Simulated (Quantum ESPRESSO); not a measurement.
Quick settings and what they miss: HfGeTe (P1, 6 atoms in the cell)

Self-consistent single point.

```yaml
crystal:
  lattice:
    - [3.73305, 0.00000, 0.00000]
    - [0.00000, 3.73305, 0.00000]
    - [0.00000, 0.00000, 10.14498]
  atoms:
    - { symbol: Hf, position: [0.00417, 0.49982, 0.79228] }
    - { symbol: Hf, position: [0.49169, 0.99997, 0.20357] }
    - { symbol: Ge, position: [0.00670, 0.99702, 0.00168] }
    - { symbol: Ge, position: [0.52008, 0.50307, 0.00154] }
    - { symbol: Te, position: [0.49533, 0.00392, 0.66178] }
    - { symbol: Te, position: [0.98203, 0.49620, 0.33915] }
```

Method: PBEsol, PSlibrary ultrasoft (PBE) pseudopotentials (plane waves; Quantum ESPRESSO).

Base settings: ecutwfc = 55 Ry; ecutrho = 330 Ry; occupations = smearing; smearing = methfessel-paxton; degauss = 0.0073499 Ry; input_dft = pbesol; K_POINTS = automatic 5 5 2 0 0 0; conv_thr = 1e-11 Ry; mixing_beta = 0.3.

Tight run (finer mesh or higher cutoff; not a proven limit): ecutwfc: 55 Ry → 77 Ry; ecutrho: 330 Ry → 462 Ry; conv_thr: 1e-11 Ry → 7.3e-11 Ry; K_POINTS: automatic 5 5 2 0 0 0 → automatic 7 7 3 0 0 0. It gave Fermi level (on the code's own zero) 9.52 eV; pressure -1.34 GPa; largest force (vector length) 0.977 eV/Å.

Quick runs, as changes from the base:
- A: the base itself
- B: ecutwfc: 55 Ry → 28 Ry; ecutrho: 330 Ry → 168 Ry; K_POINTS: automatic 5 5 2 0 0 0 → automatic 2 2 2 0 0 0
- C: ecutwfc: 55 Ry → 33 Ry; ecutrho: 330 Ry → 198 Ry; degauss: 0.0073499 Ry → 0.019992 Ry; K_POINTS: automatic 5 5 2 0 0 0 → automatic 1 1 1 0 0 0
- D: ecutwfc: 55 Ry → 33 Ry; ecutrho: 330 Ry → 198 Ry; degauss: 0.0073499 Ry → 0.0099958 Ry; input_dft: pbesol → default; pseudopotentials: {Hf: Hf.pbe-spn-rrkjus_psl.1.0.0.UPF, Ge: Ge.pbe-n-rrkjus_psl.1.0.0.UPF, Te: Te.pbe-n-rrkjus_psl.1.0.0.UPF} → {Hf: Hf.pz-spn-rrkjus_psl.1.0.0.UPF, Ge: Ge.pz-n-rrkjus_psl.1.0.0.UPF, Te: Te.pz-n-rrkjus_psl.1.0.0.UPF}; K_POINTS: automatic 5 5 2 0 0 0 → automatic 3 3 3 0 0 0 [LDA (PZ)]
- E: ecutwfc: 55 Ry → 44 Ry; ecutrho: 330 Ry → 264 Ry; smearing: methfessel-paxton → gaussian; degauss: 0.0073499 Ry → 0.0147 Ry; K_POINTS: automatic 5 5 2 0 0 0 → automatic 2 2 2 1 1 1

Energies are extrapolated to zero smearing width, which holds to low order in the width alone (under cold and Methfessel-Paxton smearing the free energy itself is taken).

Dashes: time of C, under 30 s; energy of D, another energy zero.

† marks runs with another functional, U, potentials or spin treatment: their distance from the tight run is not a convergence error alone.

The count of work is k-points × plane waves × bands × iterations; it is no time. Core times come from one kind of shared machine and are given to one figure; runs under 30 s give none.

The starting cell comes from a database of computed structures (which also holds hypothetical and non-ambient phases and stackings), without a prior relaxation at this level. Its atoms were displaced at random from the sites of space group no. 129. Without a gap this mesh is coarse (it stands for a supercell whose shortest vector is 19 Å).

```csv
run,energy less tight (meV/atom),pressure less tight (GPa),largest miss in a force vector (eV/Å),count of work / tight,core time / tight (rough)
A,-5.3,-0.16,0.019,0.20,0.3
B,641.4,-2.25,1.464,0.028,0.05
C,1900.7,10.00,1.015,0.0047,–
D†,–,-4.47,0.441,0.057,0.07
E,-252.3,-1.77,0.369,0.023,0.09
```

Among the runs at the tight run's level, the energy misses run from 5.3 to 1900.7 meV/atom.

Left out of this page: 1 run of the series outside the window shown, repeating another row's setting, or not comparable.
